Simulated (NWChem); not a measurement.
```csv
,SMILES,formula,geometry optimised at
A,[Cl][GeH]([Cl])[Cl],GeHCl3,PBE0/def2-SVP
B,O=BB=O,B2O2,PBE0/def2-SVP
C,ClC(Cl)Br,CHBrCl2,PBE0/def2-SVP
D,O[Si]1(Cl)OCO1,CH3ClO3Si,PBE0/def2-SVP
```

Task: Rank by dipole moment, lowest first, as NWChem gives it at B3LYP/6-31G*. Flexible species stand in one conformer each, which need not be the lowest.

Result: B (0.00 D), C (1.19 D), A (1.68 D), D (2.42 D)
